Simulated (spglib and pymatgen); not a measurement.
Space group I-42d (No. 122); a = 9.0516 Å, b = 9.0516 Å, c = 9.0397 Å, α = 90.00°, β = 90.00°, γ = 90.00°

```tsv
atom	site	symmetry	x	y	z
Sr	4b	-4..	0.0000	0.0000	0.5000
Nd	8d	.2.	0.2500	0.3733	0.3750
Se	16e	1	0.1741	0.0751	0.1916
```

Question: List the spots of the zero-order Laue zone for the beam along [211].

Answer: one of each Friedel pair, out to 0.63 1/Å (kinematic intensities, thin crystal, no double diffraction; above 0.5 % of the strongest):

```tsv
hkl	g (1/Å)	d (Å)	I (%)
0 1 -1	0.156	6.396	4.6
2 -3 -1	0.413	2.419	100
2 -1 -3	0.414	2.417	95
0 3 -3	0.469	2.132	4.3
2 -4 0	0.494	2.024	56
2 0 -4	0.495	2.022	60
2 -5 1	0.605	1.653	8.6
2 1 -5	0.606	1.651	3.5
0 4 -4	0.625	1.599	4.8
```

Structure: Materials Project mp-39033, relaxed with DFT. By spglib and pymatgen, symprec 0.01 Å.
